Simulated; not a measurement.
# Stack of 1T-SnSSe under 1T-SnSe2, upper layer turned by 180° in a perpendicular field, part 2 of 2

Wanted: the out-of-plane response of the stack of 1T-SnSSe under 1T-SnSe2, upper layer turned by 180°. A positive field points along +c.

Plane-wave DFT, PBE-D3(BJ), built-in PAW.

So far. Step 2 (Relaxing the slab): The lattice constant a goes from 3.828 to 3.792 Å.

**3. Atoms held, field 0, start network**

A sawtooth potential applies the field, turning back in the middle of the vacuum. With the dipole correction the typed value is the field outside the slab. The induced dipole is small, so the SCF threshold is tight.

The cell differs from the one that the last finished run ended in (c 45.408 → 27.047 Å).

input.yaml

```yaml
crystal:
  lattice:
    - [3.7920484264, 0.0, 0.0]
    - [-1.8960242132, 3.2840102696, 0.0]
    - [0.0, 0.0, 27.0472465413]
  atoms:
    - { symbol: Se, position: [0.6666666667, 0.3333333333, 0.3327510616] }
    - { symbol: Sn, position: [0.0, 0.0, 0.3920819119] }
    - { symbol: S, position: [0.3333333333, 0.6666666667, 0.4456781496] }
    - { symbol: Se, position: [0.6666666667, 0.3333333333, 0.5482362277] }
    - { symbol: Sn, position: [0.3333333333, 0.6666666667, 0.6077755839] }
    - { symbol: Se, position: [0.0, 0.0, 0.6672489384] }
kpoints:
  mp_grid: { grid: [12, 12, 1] }
  band_path:
    path: [[0, 0, 0], [0.5, 0, 0], [0.33333333, 0.33333333, 0], [0, 0, 0]]
    npoints: 16
hamiltonian:
  xc: pbe
  dispersion: d3bj
scf:
  occupations: { method: fermi_dirac, width: 0.02585 }
  convergence: { dr2_threshold: 1.0e-10 }
efield:
  axis: 3
  dipole_correction: true
  ramp_position: 0.97
  ramp_width: 0.06
  amplitude: 0
output:
  dos: { projected: true, e_range: [-6, 5] }
  write_potential: true
  write_density: true
  volumetric_format: npy
  elf: true
```

Launch:

```sh
> dft run input.yaml --threads 2 --pin off --max-ram 3072MiB --backend cpu --events-out ev --progress --plain --runs-dir out
```

Numbers of over 12 decimals in the logs are rounded to 6 here.

What it wrote:

```text
[...]
Crystal: 6 atoms, lattice volume = 336.823 Å³
Basis set: ecut = 420 eV, 6583 PW (Γ)
Bands: 50, of which v1, the nominal top of the filled ones, is band 41 counted from 1 (40 counted from 0)
Symmetry: 6 space group operations
[...]
k-points: 19 of 144 (time reversal used)
[...]
SCF iter   1: F=—  HF=-29361.497201 eV  |F-HF|=—  |Δ(HF+E_count)|=         —  Δρ=1.52e-3  dr2=8.02e-2  ethr=1.77e-3  p=-0.008 e·Å  D=-4.26e-3 V/Å  ΔV_dip=0.12 eV  dr2_dipole=2.22e-4  V_vac-E_F(+/−)=5.48/5.37 eV  ⟨swp⟩=9.1  Hψ=4106  notcnv=0  defer=6
efield: sawtooth ramp at fractional position 0.9700 (set: `efield.ramp_position`, or a place that a band, a saddle search or an elastic batch's reference lends), width 0.0600; the density the first Hamiltonian is built on has a dipole p = -0.008 e·Å; the dipole correction subtracts the counter field D = -4.26e-3 V/Å, which shifts the + side's vacuum level by +0.12 eV against the − side's; the planar-averaged density in the ramp window peaks in size at 6.8e-6 e/Å³
[...]
SCF iter   2: F=—  HF=-29361.511317 eV  |F-HF|=—  |Δ(HF+E_count)|=   1.41e-2  Δρ=2.53e-3  dr2=2.16e-1  ethr=9.78e-5  p=-0.015 e·Å  D=-8.18e-3 V/Å  ΔV_dip=0.22 eV  dr2_dipole=9.55e-4  V_vac-E_F(+/−)=5.83/5.60 eV  ⟨swp⟩=4.0  Hψ=1588  notcnv=0  defer=46
[...]
SCF iter  13: F=-29361.489655 eV  HF=-29361.489655 eV  |F-HF|=6.18e-11  |Δ(HF+E_count)|=  5.82e-11  Δρ=6.83e-8  dr2=9.25e-11  ethr=1.00e-12  p=-0.010 e·Å  D=-5.46e-3 V/Å  ΔV_dip=0.15 eV  dr2_dipole=4.23e-12  V_vac-E_F(+/−)=5.60/5.45 eV  ⟨swp⟩=1.5  Hψ=2022  notcnv=0
SCF 1 converged in 13 iterations: F = -29361.489655 eV  dr2 = 9.25e-11
[...]
NSCF: frozen V_eff on 49 k-points
efield: sawtooth ramp at fractional position 0.9700 (kept from the solve that this one continues, or follows in the run), width 0.0600; the density the first Hamiltonian is built on has a dipole p = -0.010 e·Å; the dipole correction subtracts the counter field D = -5.46e-3 V/Å, which shifts the + side's vacuum level by +0.15 eV against the − side's; the planar-averaged density in the ramp window peaks in size at 5.3e-6 e/Å³
WARN: The output density's exchange-correlation potential varies sharply where the density is thin. Do not read a vacuum level from v_tot or v_xc, or from such a field of the output density. On a cell that repeats whose density bears no net charge and no dipole along the vacuum's axis use v_es (v_loc + v_h of the components); under efield.dipole_correction with no amplitude use v_es + v_field, which holds any externa [...]
SCF converged after 13 iterations
Free energy (F): -29361.489655 eV
[...]
Internal energy: -29361.489655 eV  (E = F + TS)
E sigma→0 (E₀):  -29361.489655 eV
Entropy (-TS):   -0.000001 eV (-0.000 meV/atom)
Fermi energy:    0.583193 eV
Dipole field:    D = -0.005461 V/Å  (p = -0.010165 e·Å, saw-weighted, corrected)
Work function:   Φ+ = 5.5959 eV   Φ− = 5.4482 eV
Levels:          The Fermi level and band energies are counted from a zero that moves with the ramp; work functions are not
[...]
--- Band table (eV; the first three rows and the last of 19) ---
  k-point 0: bands = [... 37 lower, -0.0871, -0.0871, 0.2124, 0.2124, 1.4730, 2.4000, 3.1607, 3.5099, ... 5 higher]
  k-point 1: bands = [... 37 lower, -0.3975, -0.1009, -0.0935, 0.2707, 1.8923, 2.5658, 3.5781, 3.9312, ... 5 higher]
  k-point 2: bands = [... 37 lower, -0.8400, -0.2087, -0.1630, 0.2623, 2.1719, 2.5859, 3.9571, 4.3179, ... 5 higher]
  k-point 18: bands = [... 37 lower, -1.1284, -1.0541, -0.7259, -0.4316, 1.9435, 2.0983, 5.0934, 5.3494, ... 5 higher]
```

It took 74 s on 2 threads of Arm Neoverse N1, shared host; peak memory 0.86 GiB; 2.4 min of CPU time.

Reading the cycles: dr2 is the Hartree energy of the density residual (eV), the measure of convergence; HF is the Harris–Foulkes estimate of the energy, which meets the free energy F at convergence.

Numbers from this step:

| Property | Result |
| --- | --- |
| dipole along the normal | -0.01017 e·Å |
| gap along the path | 0.5823 eV |
| smallest direct gap along the path | 0.9384 eV |
| step between the vacuum levels | 0.1477 eV |
| ionisation energy, upper face | 5.898 eV |
| electron affinity, upper face | 5.316 eV |
| ionisation energy, lower face | 5.750 eV |
| gap, the smaller of path and mesh | 0.5823 eV |

Running mean over a fixed 2.7 Å (it still follows the layers) of the planar mean; the ramp of the sawtooth is left out. Table of electron's electrostatic potential energy less the Fermi level by z:

z (Å), electron's electrostatic potential energy less the Fermi level (eV) and a bar from the least value:
```
      3.5       5.45 ##############################
      4.0       5.45 ##############################
      4.5       5.45 ##############################
      5.0       5.45 ##############################
      5.5       5.44 ##############################
      6.0       5.41 #############################
      6.5       5.28 #############################
      7.0       4.69 ###########################
      7.5       3.41 #######################
      8.0       1.88 ##################
      8.5       0.12 #############
      9.0      -1.52 ########
      9.5      -2.51 ####
     10.0      -3.16 ##
     10.5      -3.70 #
     11.0      -3.90 
     11.5      -3.25 ##
     12.0      -2.14 ######
     12.5      -0.83 ##########
     13.0       0.29 #############
     13.5       0.89 ###############
     14.0       0.80 ###############
     14.5      -0.46 ###########
     15.0      -1.79 #######
     15.5      -2.58 ####
     16.0      -3.08 ###
     16.5      -3.24 ##
     17.0      -2.97 ###
     17.5      -2.40 #####
     18.0      -1.47 ########
     18.5       0.11 #############
     19.0       1.87 ##################
     19.5       3.42 #######################
     20.0       4.75 ###########################
     20.5       5.40 #############################
     21.0       5.55 ##############################
     21.5       5.59 ##############################
     22.0       5.59 ##############################
     22.5       5.60 ##############################
     23.0       5.60 ##############################
     23.5       5.60 ##############################
```

The density of states has structure finer than the step of the table below, so its rows give means over 0.2 eV, whole bins alone (the curve runs from -6 to 2.27 eV). Peaks (eV: height): -4.65: 6.41, -3.08: 7.36, -1.51: 14.1, -1.12: 9.81, -0.90: 8.96, -0.68: 10.6, 1.33: 8.46.

The density of states by energy, zero at the Fermi level of the run, which the smearing sets inside the gap; means over each step:

```csv
energy (eV),density of states (states/eV a cell)
-5.8,0.510
-5.6,0
-5.4,0
-5.2,0.00127
-5.0,1.23
-4.8,2.79
-4.6,4.10
-4.4,3.23
-4.2,2.01
-4.0,2.75
-3.8,2.98
-3.6,3.23
-3.4,3.86
-3.2,5.10
-3.0,5.11
-2.8,5.20
-2.6,4.80
-2.4,3.42
-2.2,2.79
-2.0,3.44
-1.8,4.25
-1.6,5.56
-1.4,7.23
-1.2,5.97
-1.0,7.19
-0.8,6.90
-0.6,4.48
-0.4,1.99
-0.2,0.0619
0.0,0
0.2,0.00797
0.4,0.484
0.6,0.970
0.8,1.79
1.0,2.18
1.2,3.36
1.4,4.09
1.6,3.42
1.8,1.29
2.0,1.84
```

Projected DOS per atom over height of the atomic layer and energy from the Fermi level. Layers: Se Sn S Se Sn Se from below.

Ten even steps from '0' (0.00 states/eV) to '9' (2.26 states/eV), each cell a mean:
```
000111
111121
333222
111111
000000
000000
000000
201605
604908
906506
705314
303213
213323
324424
436323
223212
212211
112221
223221
011000
000000
000000
```
Columns: height of the atomic layer (Å) from 9 to 18.0 (not evenly spaced); rows upwards: energy from the Fermi level (eV) from -5.96 to 2.23.

The electronic bands at the labelled points (eV, zero at the Fermi level of the run, which the smearing sets inside the gap):

```csv
point,band 38,band 39,band 40,band 41,band 42,band 43,band 44,band 45
Γ,-0.67,-0.67,-0.37,-0.37,0.89,1.82,2.58,2.93
halfway,-1.66,-0.86,-0.83,-0.42,1.22,1.60,3.57,3.97
M,-1.51,-1.11,-1.08,-0.66,0.28,0.61,3.52,3.76
halfway,-1.74,-1.39,-1.27,-0.96,1.08,1.26,4.42,4.59
K,-1.71,-1.64,-1.31,-1.01,1.36,1.52,4.51,4.77
halfway,-1.57,-1.46,-1.13,-0.57,1.53,1.93,4.21,4.36
Γ,-0.67,-0.67,-0.37,-0.37,0.89,1.82,2.58,2.93
```

ELF in the ca plane at fractional y = 0.000, with atoms of Sn and Se within 0.2 Å of it. It is the smooth field of the valence electrons, not physical close to the nuclei.

Values, 6 rows by 16 columns, each cell a mean:
```
0.00 0.00 0.00 0.00 0.02 0.10 0.24 0.10 0.23 0.06 0.02 0.07 0.07 0.41 0.59 0.77
0.00 0.00 0.00 0.02 0.19 0.46 0.42 0.26 0.41 0.30 0.12 0.45 0.33 0.33 0.68 0.70
0.00 0.00 0.00 0.06 0.44 0.71 0.55 0.21 0.60 0.54 0.24 0.72 0.53 0.25 0.25 0.15
0.00 0.00 0.00 0.05 0.39 0.67 0.54 0.23 0.57 0.49 0.22 0.68 0.49 0.26 0.38 0.31
0.00 0.00 0.00 0.01 0.11 0.32 0.35 0.24 0.33 0.19 0.08 0.30 0.22 0.37 0.73 0.78
0.00 0.00 0.00 0.00 0.01 0.07 0.22 0.04 0.21 0.05 0.01 0.03 0.04 0.42 0.48 0.73
```
Columns run along c (16.0 Å, from fractional 0.12 to 0.71 of the cell), rows up along a (3.8 Å). Atoms in or near the plane, at fractional coordinates: Sn at (0.39, 0.00), Se at (0.67, 0.00).

Electrostatic potential energy in the ca plane at fractional y = 0.000, with atoms of Sn and Se within 0.2 Å of it. With pseudopotentials it is smooth inside the atoms' cores, unlike the true potential.

Values in eV, 6 rows by 16 columns, each cell a mean:
```
  6   6   6   6   6   6   5   0  -7  -8   1   5   5   4   3  -7
  6   6   6   6   6   6   4   1  -7  -6   2   5   4   2   0  -1
  6   6   6   6   6   6   3  -1   2   2   1   5   2  -1  -5  -2
  6   6   6   6   6   6   3   0   1   1   1   5   3   0  -3  -1
  6   6   6   6   6   6   5   1 -10  -9   2   5   5   3   2  -2
  6   6   6   6   6   6   5  -1  -3  -5   0   5   5   5   4  -8
```
Columns run along c (16.0 Å, from fractional 0.07 to 0.66 of the cell; values clipped at the 3rd and 97th percentile), rows up along a (3.8 Å). Atoms in or near the plane, at fractional coordinates: Sn at (0.39, 0.00).

Valence density in the ca plane at fractional y = 0.000, with atoms of Sn and Se within 0.2 Å of it. It is the smooth field of the valence electrons, not physical close to the nuclei.

Ten steps, logarithmic in the rise over the least value, from '0' (0 e/Å³) to '9' (14 e/Å³), each cell a mean:
```
00000000000000000000124798521000000000001235
00000000000000000001123565321000000000011124
00000000000000000011122232221100001111111122
00000000000000000012222111222210011222222211
00000000000000000112221111122211011233222211
00000000000000000112221111122211011222222211
00000000000000000011222222222110001122211122
00000000000000000001122344321100000111111123
00000000000000000000124687521000000000001134
00000000000000000000125899631000000000001236
```
Columns run along c (16.0 Å, from fractional 0.07 to 0.66 of the cell), rows up along a (3.8 Å). Atoms in or near the plane, at fractional coordinates: Sn at (0.39, 0.00).

The gap is 0.58 eV, with the valence edge 5.90 eV and the conduction edge 5.32 eV under the upper vacuum level.

**4. Atoms held, field 0.1 V/Å**

Changes to input.yaml since step 3:

```diff
@@ -26,7 +26,6 @@
   dipole_correction: true
-  ramp_position: 0.97
-  ramp_width: 0.06
-  amplitude: 0
+  ramp_position: 0.9593
+  ramp_width: 0.0813
+  amplitude: 0.1
 output:
-  dos: { projected: true, e_range: [-6, 5] }
   write_potential: true
@@ -34,2 +33 @@
   volumetric_format: npy
-  elf: true
```

What it wrote:

```text
[...]
Crystal: 6 atoms, lattice volume = 336.823 Å³
Basis set: ecut = 420 eV, 6583 PW (Γ)
Bands: 50, of which v1, the nominal top of the filled ones, is band 41 counted from 1 (40 counted from 0)
Symmetry: 6 space group operations
[...]
k-points: 19 of 144 (time reversal used)
[...]
k-point 0: bands = [... 37 lower, -0.1104, -0.1104, 0.2415, 0.2415, 1.4562, 2.4178, 3.1293, 3.5373, ... 5 higher]
  k-point 1: bands = [... 37 lower, -0.3840, -0.1338, -0.0732, 0.2994, 1.8700, 2.5885, 3.5463, 3.9595, ... 5 higher]
  k-point 2: bands = [... 37 lower, -0.8127, -0.2038, -0.1947, 0.2901, 2.1434, 2.6136, 3.9297, 4.3444, ... 5 higher]
  k-point 18: bands = [... 37 lower, -1.1396, -1.0799, -0.6919, -0.4305, 1.9130, 2.1274, 5.1036, 5.3769, ... 5 higher]
[key lines of the parts left out:]
SCF converged after 16 iterations
Free energy (F): -29361.492289 eV
Fermi energy:    0.594681 eV
Dipole field:    D = 0.033760 V/Å  (p = 0.062842 e·Å, saw-weighted, corrected)
```

Wall time 81 s (2 threads); peak memory 0.75 GiB; 2.7 min of CPU time.

The dipole is 0.0628 e·Å, 0.0730 e·Å from its value without field, and the gap 0.549 eV.

**5. Single point, field -0.1 V/Å**

Changes to input.yaml since step 4:

```diff
@@ -28,3 +28,3 @@
   ramp_width: 0.0813
-  amplitude: 0.1
+  amplitude: -0.1
 output:
```

What it wrote:

```text
[...]
Crystal: 6 atoms, lattice volume = 336.823 Å³
Basis set: ecut = 420 eV, 6583 PW (Γ)
Bands: 50, of which v1, the nominal top of the filled ones, is band 41 counted from 1 (40 counted from 0)
Symmetry: 6 space group operations
[...]
k-points: 19 of 144 (time reversal used)
[...]
k-point 0: bands = [... 37 lower, -0.0559, -0.0559, 0.1825, 0.1825, 1.4876, 2.3824, 3.1916, 3.4817, ... 5 higher]
  k-point 1: bands = [... 37 lower, -0.3978, -0.1134, -0.0681, 0.2413, 1.9125, 2.5432, 3.6090, 3.9019, ... 5 higher]
  k-point 2: bands = [... 37 lower, -0.8685, -0.2132, -0.1319, 0.2339, 2.1994, 2.5575, 3.9798, 4.2921, ... 5 higher]
  k-point 18: bands = [... 37 lower, -1.1206, -1.0286, -0.7610, -0.4307, 1.9736, 2.0681, 5.0799, 5.3204, ... 5 higher]
[key lines of the parts left out:]
SCF converged after 16 iterations
Free energy (F): -29361.494319 eV
Fermi energy:    0.568670 eV
Dipole field:    D = -0.044651 V/Å  (p = -0.083113 e·Å, saw-weighted, corrected)
```

Run time: 79 s. Hardware: 2 threads; peak memory 0.76 GiB.

The dipole is -0.0831 e·Å, -0.0729 e·Å from its value without field, and the gap 0.611 eV.

**6. Response, atoms held**

This step: plane-wave DFT, PBE-D3(BJ), built-in PAW; response to a field along the normal, atoms held.

The dipoles give the slope, and the difference of two potentials shows where the field is screened.

Numbers from this step:

* equivalent conductor thickness p/(ε₀AE): 10.60 Å
* distance between the outer atoms: 9.047 Å

Table of dipole of the cell by applied field:

```csv
applied field (V/Å),dipole of the cell (e·Å)
-0.1000,-0.0831
0.0000,-0.0102
0.1000,0.0628
```

Local field over the applied field, running mean. From the potentials at -0.1 and 0.1 V/Å; running mean over 2.8 Å. The local field over applied field by z:

```csv
z (Å),local field over applied field
5,0.995
6,0.959
7,0.784
8,0.467
9,0.171
10,0.0541
11,0.0525
12,0.109
13,0.158
14,0.147
15,0.0809
16,0.0398
17,0.0499
18,0.161
19,0.451
20,0.771
21,0.955
22,0.994
```

Electrons, planar mean, per unit field. The induced electron density by z:

```csv
z (Å),induced electron density (e/Å³ per V/Å)
4.5,5.1e-6
5.0,1.7e-5
5.5,5.3e-5
6.0,1.6e-4
6.5,4.4e-4
7.0,0.00114
7.5,0.00247
8.0,0.00353
8.5,0.00204
9.0,9.3e-4
9.5,3.7e-4
10.0,-9.1e-4
10.5,-2.8e-4
11.0,6.1e-4
11.5,1.7e-4
12.0,-6.3e-4
12.5,-0.00104
13.0,-0.00104
13.5,3.7e-4
14.0,0.00121
14.5,8.2e-4
15.0,6.5e-4
15.5,-2.9e-4
16.0,-8.3e-4
16.5,2.0e-4
17.0,9.4e-4
17.5,-3.0e-4
18.0,-8.8e-4
18.5,-0.00184
19.0,-0.00351
19.5,-0.00262
20.0,-0.00124
20.5,-4.9e-4
21.0,-1.8e-4
21.5,-6.1e-5
22.0,-1.9e-5
22.5,-5.9e-6
```

The smaller of the gaps on the path and on the k-mesh, counted as 0 under 0.03 eV. The gap by applied field:

```csv
applied field (V/Å),gap (eV)
-0.1000,0.611
0.0000,0.582
0.1000,0.549
```

By hand: between -0.1 and 0.1 V/Å the dipole changes by 0.1460 e·Å, a slope of 0.7298 e·Å²/V. A perfect conductor of thickness t has p = ε₀AEt, so t = 180.95 × 0.7298 / 12.453 = 10.60 Å (e/ε₀ = 180.95 V·Å, A in Å²).

The induced dipole is that of a conductor 10.60 Å thick.

**7. Outcome**

```yaml
gap_without_field: 0.582 eV
ionisation_energy_upper_face: 5.90 eV
electron_affinity_upper_face: 5.32 eV
step_between_the_vacuum_levels: 0.148 eV
equivalent_conductor_thickness_atoms_held: 10.6 Å
```

In words: The induced dipole equals that of a perfect conductor 10.60 Å thick, while the outer atoms lie 9.05 Å apart; an out-of-plane ε follows only once a thickness t is chosen, by 1 − 1/ε = 10.60 Å / t. The two faces differ: the vacuum level above lies 0.15 eV higher than the one below. The gap goes from 0.58 eV to 0.61 eV at -0.1 V/Å. Semilocal functionals give gaps that are too small, and excitons are not included. Spin-orbit coupling is left out, which matters for the bands of elements this heavy.

[Logs are printed without paths, hosts, clocks, repeated set-up lines and the standing remarks that a program may print on its own settings, such as how far it seeks lower states.]

[Hosts, paths, dates, database ids (printed as entryN), source tags and the programs' standing remarks are cut or masked in the printed files.]

[Maps of the electrostatic potential energy from the program leave out the sawtooth potential of an applied field or a dipole correction, so their vacuum need not be flat; planar profiles and work functions include it.]

[The density of states shown here was stored with 400 of the rows of the run's finer table, so its peaks can read low, often by over a quarter, or be missed, and its means over a window can be off by a tenth or more.]
